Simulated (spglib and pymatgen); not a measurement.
Simulated powder pattern, Fe Kα, λ = 1.93735 Å (kinematic, ideal powder, no thermal factors, no anomalous dispersion; the 14 strongest lines at most, above 1 %, up to 2θ = 90°):

```csv
2θ (°),I/Imax (%)
27.95,60
28.50,31
34.35,82
38.07,57
41.25,100
41.75,16
46.14,17
48.24,31
54.64,22
57.38,59
57.77,16
62.48,18
63.59,16
68.54,18
```

Task: Which structure gives this pattern?
(A) CaH2O2, P-3m1 (No. 164), a = b = 3.5793 Å, c = 4.8214 Å, α = β = 90.00°, γ = 120.00°
(B) RbH3O2, Cmc2₁ (No. 36), a = 4.2210 Å, b = 10.8746 Å, c = 5.9398 Å, α = β = γ = 90.00°
(C) RbBH4, F-43m (No. 216), a = b = c = 6.9065 Å, α = β = γ = 90.00°
(D) RbCaH3, Pm-3m (No. 221), a = b = c = 4.5210 Å, α = β = γ = 90.00°

Result: B, RbH3O2, Cmc2₁ (No. 36), a = 4.2210 Å, b = 10.8746 Å, c = 5.9398 Å, α = β = γ = 90.00°

Other candidates: RbBH4, DFT-relaxed, Materials Project mp-1219553; CaH2O2, DFT-relaxed, Materials Project mp-23879; RbCaH3, DFT-relaxed, Materials Project mp-23949.

Structure: Materials Project mp-28264, relaxed with DFT. Analysis: spglib and pymatgen, 0.01 Å.
